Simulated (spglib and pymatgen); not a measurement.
Space group P-1 (No. 2); a = 6.300 Å, b = 6.343 Å, c = 6.506 Å, α = 99.84°, β = 98.63°, γ = 99.57°

```json
[
 {"atom": "Ho", "site": "2i", "symmetry": "1", "x": "0.6122", "y": "0.3006", "z": "0.1346"},
 {"atom": "Ho", "site": "2i", "symmetry": "1", "x": "0.3043", "y": "0.1351", "z": "0.6100"},
 {"atom": "Zr", "site": "1a", "symmetry": "-1", "x": "0.0000", "y": "0.0000", "z": "0.0000"},
 {"atom": "Zr", "site": "2i", "symmetry": "1", "x": "0.1509", "y": "0.6035", "z": "0.3281"},
 {"atom": "O", "site": "2i", "symmetry": "1", "x": "0.9731", "y": "0.3221", "z": "0.1131"},
 {"atom": "O", "site": "2i", "symmetry": "1", "x": "0.3149", "y": "0.0675", "z": "0.9404"},
 {"atom": "O", "site": "2i", "symmetry": "1", "x": "0.0792", "y": "0.9157", "z": "0.3070"},
 {"atom": "O", "site": "2i", "symmetry": "1", "x": "0.5873", "y": "0.1877", "z": "0.4340"},
 {"atom": "O", "site": "2i", "symmetry": "1", "x": "0.1721", "y": "0.4297", "z": "0.5740"},
 {"atom": "O", "site": "2i", "symmetry": "1", "x": "0.4147", "y": "0.5824", "z": "0.1790"}
]
```

Q: Decompose the zone-centre vibrations into irreducible representations and say which are IR or Raman active.

A: Point group -1, 19 atoms in the primitive cell, 57 modes. Γ = 27Ag + 30Au. Acoustic: 3Au. IR active: 27Au. Raman active: 27Ag. Silent: none. (Labels as in phonopy's character tables, standard setting.)

The structure is the DFT-relaxed one (GGA, GGA+U or r2SCAN) of Materials Project entry mp-1224122. (spglib and pymatgen; tolerance 0.01 Å.)
